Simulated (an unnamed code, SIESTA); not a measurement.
## Code comparison for Ti₃Sn (P1, 4 atoms in the cell)

Self-consistent single point.

```
CELL_PARAMETERS angstrom
      4.15693     0.00000     0.00000
      0.00000     4.15693     0.00000
      0.00000     0.00000     4.15693
ATOMIC_POSITIONS crystal
  Ti 0.49342 0.49407 0.00266
  Ti 0.00177 0.49836 0.48732
  Ti 0.51408 0.01455 0.51090
  Sn 0.99073 0.99302 0.99912
```

Shared settings, as the unnamed code writes them: kpoints.mp_grid.grid = 5 5 5; magnetization.spin_orbit = true; scf.occupations.method = fermi_dirac; scf.occupations.width = 0.01 Ry. Potentials and cutoffs stand in the table.

```json
[
 {"code": "unnamed code", "model": "PBEsol with spin-orbit coupling, PAW files made with PBE", "pressure (GPa)": "-3.05", "largest force (eV/Å)": "0.854", "cutoff": "30.9 Ry"},
 {"code": "SIESTA", "model": "GGA PBEsol with spin-orbit coupling, numerical atomic orbitals DZP, PseudoDojo PBEsol fully relativistic norm-conserving potentials (rewritten from UPF to PSML)", "pressure (GPa)": "–", "largest force (eV/Å)": "0.893", "cutoff": "grid 300 Ry"}
]
```

Size of the force on each atom (eV/Å): Sizes of forces hide their directions.

```
code      Ti1    Ti2    Ti3    Sn4
------  -----  -----  -----  -----
unnamed  0.264  0.504  0.854  0.498
SIESTA  0.277  0.522  0.893  0.520
```

A dash marks a value that a program does not give, or that is left out as unsure.

The spread over the programs that give each value: largest force within 0.039 eV/Å.

SIESTA uses small atom-centred bases, whose incompleteness enters pressures, forces and empty levels differently from a plane-wave cutoff.

The starting cell comes from a database of computed structures (which also holds hypothetical and non-ambient phases and stackings), without a prior relaxation at this level. Its atoms were displaced at random from the sites of space group no. 221.

Keys are those of the unnamed code.
